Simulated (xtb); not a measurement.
C2H2 (SMILES [C]=C), singlet, at a GFN2-xTB geometry. Base run: GFN2-xTB run with xtb 6.7.1.

Input for xtb:
```
$ xtb mol.xyz --gfn 2 --json

# file mol.xyz
4

C     -0.42358987     0.04211197     0.18653528
C      0.74588654    -0.07415368    -0.32846431
H     -0.65829888     0.73527653     0.98225098
H     -1.27548111    -0.54302623    -0.13067682
```

The base run was repeated with changes; each row names its change, and settings that it needs were set with it.

| change | ΔE vs base (mEh) | HOMO-LUMO gap (eV) | dipole (D) | G_solv (kcal/mol) | SCF cycles |
|---|---|---|---|---|---|
| base | 0.000 | 2.49 | 2.90 | - | 12 |
| etemp = 5000 | -3.827 | 2.50 | 2.76 | - | 11 |
| alpb = hexane | -2.955 | 2.51 | 3.05 | -1.95 | 12 |
| alpb = ch2cl2 | -3.058 | 2.51 | 3.04 | -2.01 | 12 |
| acc = 1000 | … | … | … | - | 6 |

Question: Fill in the missing entries.

Answer: 
- acc = 1000, ΔE vs base (mEh): 2.020
- acc = 1000, HOMO-LUMO gap (eV): 2.47
- acc = 1000, dipole (D): 2.91

ALPB and GBSA are two models with their own fitted parameters for each solvent, which aren't always the measured dielectric constant.
